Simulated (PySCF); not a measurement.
Gas-phase reaction: SnCl4 + CCl → SnCl2 + CCl3

Method: PySCF energies (xtb for GFN2) plus ideal-gas RRHO corrections (1 bar). † marks an energy on the PBE0/def2-TZVP geometry and frequencies; other levels use their own. CCSD(T) freezes the core. Open shells (unrestricted): CCl (multiplicity 2, electronic degeneracy 4), CCl3 (multiplicity 2); the rest are closed-shell singlets. GFN2 has no spin-polarisation term. Spin-orbit splitting is ignored; it lowers the true energy and changes the entropy of CCl. Sn: scalar-relativistic def2 core potential, no spin-orbit coupling. CCSD(T) isn't extrapolated to the basis-set limit; its ΔH°(298 K) is -60.9 kJ in def2-SVP and -62.4 kJ in def2-TZVPP. The harmonic model lacks anharmonicity and excited electronic states, which grow with temperature; levels with a mode under 35 cm⁻¹ are left out. Soft modes under 120 cm⁻¹ make the harmonic entropy rough for SnCl4, SnCl2.

```json
[
 {"level": "BLYP/def2-TZVP†", "ΔE electronic, kJ": "-122", "ΔH°(298 K), kJ": "-120", "ΔS°(298 K), J/K": "15", "ΔG°(1200 K), kJ": "-131"},
 {"level": "CCSD(T)/def2-TZVPP†", "ΔE electronic, kJ": "-65", "ΔH°(298 K), kJ": "-62", "ΔS°(298 K), J/K": "15", "ΔG°(1200 K), kJ": "-73"},
 {"level": "GFN2-xTB", "ΔE electronic, kJ": "-309", "ΔH°(298 K), kJ": "-308", "ΔS°(298 K), J/K": "5", "ΔG°(1200 K), kJ": "-307"},
 {"level": "PBE/def2-TZVP†", "ΔE electronic, kJ": "-135", "ΔH°(298 K), kJ": "-132", "ΔS°(298 K), J/K": "15", "ΔG°(1200 K), kJ": "-143"},
 {"level": "ωB97X-V/def2-TZVP†", "ΔE electronic, kJ": "-81", "ΔH°(298 K), kJ": "-78", "ΔS°(298 K), J/K": "15", "ΔG°(1200 K), kJ": "-90"}
]
```
ΔH° is lowest at GFN2-xTB and highest at CCSD(T)/def2-TZVPP†. No reference value is set beside these.
